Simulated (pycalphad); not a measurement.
**Phase fractions of Al-4.16Li-23.2Cu (at.%)**

All values are pycalphad results on the COST 507 light-alloy database (1999) (1 atm), not direct measurements. These are 1990s assessments: newer ones move some temperatures and phases. Amounts are mole fractions of atoms. Kinetics are ignored, which matters at the lower temperatures.

```json
[
 {"T (K)": "840", "liquid": "1.000", "ALCU_THETA": "-", "ALCULI_TB": "-", "fcc": "-"},
 {"T (K)": "800", "liquid": "-", "ALCU_THETA": "0.278", "ALCULI_TB": "0.426", "fcc": "0.296"},
 {"T (K)": "760", "liquid": "-", "ALCU_THETA": "0.258", "ALCULI_TB": "0.451", "fcc": "0.291"},
 {"T (K)": "720", "liquid": "-", "ALCU_THETA": "0.241", "ALCULI_TB": "0.471", "fcc": "0.288"},
 {"T (K)": "680", "liquid": "-", "ALCU_THETA": "0.228", "ALCULI_TB": "0.486", "fcc": "0.287"},
 {"T (K)": "640", "liquid": "-", "ALCU_THETA": "0.217", "ALCULI_TB": "0.497", "fcc": "0.285"},
 {"T (K)": "600", "liquid": "-", "ALCU_THETA": "0.210", "ALCULI_TB": "0.506", "fcc": "0.284"},
 {"T (K)": "560", "liquid": "-", "ALCU_THETA": "0.205", "ALCULI_TB": "0.511", "fcc": "0.284"},
 {"T (K)": "520", "liquid": "-", "ALCU_THETA": "0.201", "ALCULI_TB": "0.515", "fcc": "0.284"},
 {"T (K)": "480", "liquid": "-", "ALCU_THETA": "0.199", "ALCULI_TB": "0.518", "fcc": "0.283"},
 {"T (K)": "440", "liquid": "-", "ALCU_THETA": "0.198", "ALCULI_TB": "0.519", "fcc": "0.283"},
 {"T (K)": "400", "liquid": "-", "ALCU_THETA": "0.197", "ALCULI_TB": "0.520", "fcc": "0.283"}
]
```

Database names, with the compositions (at.%) that they take in these runs: ALCU_THETA: Al 67 Cu 32; ALCULI_TB: Al 60 Cu 32 Li 8.
